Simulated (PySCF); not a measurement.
Gas-phase reaction: Ge2H6 + GeCl3 = 3 GeHCl + 3 H

Computed with PySCF and rigid-rotor harmonic-oscillator thermochemistry at 1 bar. † marks an energy on the PBE0/def2-TZVP geometry and frequencies; other levels use their own. MP2 freezes the core. Open shells (unrestricted): GeCl3 (multiplicity 2), H (multiplicity 2); the rest are closed-shell singlets. Ge: all electrons, no relativistic terms. GeCl3, GeHCl: computed as isolated molecules; such fragments, hydroxides, amides, oligomers or adducts are transient or little studied in the gas. MP2 isn't extrapolated to the basis-set limit.

BLYP/def2-TZVP† gives ΔH°(298 K) = 810 kJ.

**Question.** What do MP2/def2-TZVPP†, PBE0/def2-TZVP, PBE/def2-TZVP† give?

**Answer.** MP2/def2-TZVPP†: 922 kJ; PBE0/def2-TZVP: 898 kJ; PBE/def2-TZVP†: 864 kJ. For scale, ΔH°(298 K) is 810 kJ at this level, 887 kJ at ωB97M-V/def2-TZVP†, and runs from 728 to 1013 kJ over the 18 levels computed.
